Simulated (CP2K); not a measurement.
CP2K 2026.2, DFT, PBE, Gaussian and plane waves, DZVP-MOLOPT bases, GTH-PBE potentials: Te, atoms displaced (from the phase in space group 12, mp-570459), 3 atoms. Basis and mesh were picked for this test and aren't claimed converged.

| Property | Value |
|---|---|
| cell | 4.38, 4.38, 5.98 Å; 90.8, 90.8, 58.7° |
| distance to the nearest atom | 3.02 to 3.05 Å |
| task | scf |
| basis | Te=DZVP-MOLOPT-SR-GTH-q6 |
| GLOBAL/RUN_TYPE | ENERGY_FORCE |
| GLOBAL/PRINT_LEVEL | LOW |
| QS/METHOD | GPW |
| MGRID/CUTOFF | 280 Ry |
| MGRID/REL_CUTOFF | 50 Ry |
| SCF/SCF_GUESS | ATOMIC |
| SCF/EPS_SCF | 1e-06 |
| SCF/MAX_SCF | 150 |
| SCF/DIAGONALIZATION/ALGORITHM | STANDARD |
| SCF/MIXING/METHOD | BROYDEN_MIXING |
| SCF/MIXING/ALPHA | 0.4 |
| SCF/MIXING/NBUFFER | 8 |
| SCF/ADDED_MOS | 6 |
| SCF/SMEAR/METHOD | FERMI_DIRAC |
| SCF/SMEAR/ELECTRONIC_TEMPERATURE | [K] 300 |
| KPOINTS/SCHEME | MONKHORST-PACK 6 6 4 |
| KPOINTS/GAMMA_CENTERED | T |
| GLOBAL/PREFERRED_DIAG_LIBRARY | ELPA (default) |
| SCF/MIXING/BETA | 0.5 (default) |
| MGRID/NGRIDS | 4 (default) |
| basis functions | 39 |

```xyz
3
Lattice="3.8203 -2.1482 0.0000 3.8203 2.1482 0.0000 -0.0943 0.0000 5.9761" Properties=species:S:1:pos:R:3 pbc="T T T"
Te     5.2420     0.0069     3.9616
Te     2.3286    -0.0458     1.9803
Te     3.7272     2.0743     5.9633
```

The reference run has QS/EPS_DEFAULT = 1e-16; it is not itself proven converged. Each setting ran once; only counts and results are compared.

Settings tried, all else as in the reference:
- QS/EPS_DEFAULT = 1e-12
- QS/EPS_DEFAULT = 1e-06
- QS/EPS_DEFAULT = 1e-10
- QS/EPS_DEFAULT = 1e-08

Sort the settings: which keep to the reference within 1.0 meV/atom in energy, 10 meV/Å in forces (largest component), and which don't?

Within it: QS/EPS_DEFAULT = 1e-12; QS/EPS_DEFAULT = 1e-10; QS/EPS_DEFAULT = 1e-08. Outside: QS/EPS_DEFAULT = 1e-06.

| setting | energy against the reference | difference in forces (largest component) |
|---|---|---|
| QS/EPS_DEFAULT = 1e-12 | under 0.001 meV/atom | under 0.001 meV/Å |
| QS/EPS_DEFAULT = 1e-10 | +0.0024 meV/atom | 0.012 meV/Å |
| QS/EPS_DEFAULT = 1e-08 | −0.0067 meV/atom | 0.066 meV/Å |
| QS/EPS_DEFAULT = 1e-06 | −1.4 meV/atom | 4.2 meV/Å |

Total energies are compared; such shifts often cancel in part in energy differences. The tolerance is a choice made for this comparison.
